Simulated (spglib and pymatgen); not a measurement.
## Li$_{2}$InP$_{2}$HO$_{8}$: one structure

```yaml
crystal:
  lattice:
    - [4.89262, 0.00000, 0.00000]
    - [0.00000, 8.36790, 0.00000]
    - [-1.80169, 0.00000, 7.63777]
  atoms:
    - { symbol: Li, position: [0.63510, 0.13320, 0.09410] }
    - { symbol: Li, position: [0.36490, 0.63320, 0.90590] }
    - { symbol: Li, position: [0.14290, 0.36540, 0.58850] }
    - { symbol: Li, position: [0.85710, 0.86540, 0.41150] }
    - { symbol: In, position: [0.75020, 0.50020, 0.25530] }
    - { symbol: In, position: [0.24980, 0.00020, 0.74470] }
    - { symbol: H, position: [0.79590, 0.48630, 0.76390] }
    - { symbol: H, position: [0.20410, 0.98630, 0.23610] }
    - { symbol: P, position: [0.11550, 0.34560, 0.98260] }
    - { symbol: P, position: [0.88450, 0.84560, 0.01740] }
    - { symbol: P, position: [0.60980, 0.15100, 0.47460] }
    - { symbol: P, position: [0.39020, 0.65100, 0.52540] }
    - { symbol: O, position: [0.24620, 0.18660, 0.94270] }
    - { symbol: O, position: [0.75380, 0.68660, 0.05730] }
    - { symbol: O, position: [0.74680, 0.31270, 0.44410] }
    - { symbol: O, position: [0.25320, 0.81270, 0.55590] }
    - { symbol: O, position: [0.99150, 0.42880, 0.79780] }
    - { symbol: O, position: [0.00850, 0.92880, 0.20220] }
    - { symbol: O, position: [0.48170, 0.06960, 0.29780] }
    - { symbol: O, position: [0.51830, 0.56960, 0.70220] }
    - { symbol: O, position: [0.88390, 0.32040, 0.08430] }
    - { symbol: O, position: [0.11610, 0.82040, 0.91570] }
    - { symbol: O, position: [0.38850, 0.18100, 0.58610] }
    - { symbol: O, position: [0.61150, 0.68100, 0.41390] }
    - { symbol: O, position: [0.34050, 0.46330, 0.07980] }
    - { symbol: O, position: [0.65950, 0.96330, 0.92020] }
    - { symbol: O, position: [0.83840, 0.03690, 0.57970] }
    - { symbol: O, position: [0.16160, 0.53690, 0.42030] }
```

Question: Give it as an XYZ file.

Answer: 
```xyz
28
Lattice="4.8926 0.0000 0.0000 0.0000 8.3679 0.0000 -1.8017 0.0000 7.6378" Properties=species:S:1:pos:R:3 pbc="T T T"
Li     2.9378     1.1146     0.7187
Li     0.1532     5.2986     6.9191
Li    -0.3611     3.0576     4.4948
Li     3.4521     7.2416     3.1429
In     3.2105     4.1856     1.9499
In    -0.1195     0.0017     5.6879
H      2.5177     4.0693     5.8345
H      0.5732     8.2533     1.8033
P     -1.2052     2.8919     7.5049
P      4.2962     7.0759     0.1329
P      2.1284     1.2636     3.6249
P      0.9625     5.4475     4.0129
O     -0.4939     1.5615     7.2001
O      3.5848     5.7454     0.4376
O      2.8537     2.6166     3.3919
O      0.2373     6.8006     4.2458
O      3.4136     3.5882     6.0934
O     -0.3227     7.7721     1.5444
O      1.8202     0.5824     2.2745
O      1.2707     4.7664     5.3632
O      4.1727     2.6811     0.6439
O     -1.0818     6.8650     6.9939
O      0.8448     1.5146     4.4765
O      2.2461     5.6985     3.1613
O      1.5222     3.8768     0.6095
O      1.5688     8.0608     7.0283
O      3.0575     0.3088     4.4276
O      0.0334     4.4927     3.2102
```

The structure is the DFT-relaxed one (GGA, GGA+U or r2SCAN) of Materials Project entry mp-1222810. Worked out with spglib and pymatgen to 0.01 Å.
